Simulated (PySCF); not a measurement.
Gas-phase reaction: 5 SnH₂ + 2 SH = 3 SnH₄ + 2 SnS

Energies from PySCF, thermal terms from the rigid-rotor harmonic-oscillator model, ideal gas at 1 bar. † marks an energy on the PBE0/def2-TZVP geometry and frequencies; other levels use their own. MP2 freezes the core. Open shells (unrestricted): SH (multiplicity 2); the rest are closed-shell singlets. Spin-orbit splitting is ignored; it lowers the true energy and changes the entropy of SH. Sn: scalar-relativistic def2 core potential, no spin-orbit coupling. SnH₂: computed as isolated molecules; such fragments, hydroxides, amides, oligomers or adducts are transient or little studied in the gas. MP2 isn't extrapolated to the basis-set limit.

ωB97X-V/def2-TZVP† gives ΔH°(298 K) = -777 kJ.

Q: What do HF/def2-TZVP†, MP2/def2-SVP†, PBE/def2-SVP give?

A: HF/def2-TZVP†: -576 kJ; MP2/def2-SVP†: -821 kJ; PBE/def2-SVP: -782 kJ. For scale, ΔH°(298 K) is -777 kJ at this level, -768 kJ at ωB97M-V/def2-TZVP†, and runs from -925 to -322 kJ over the 18 levels computed.
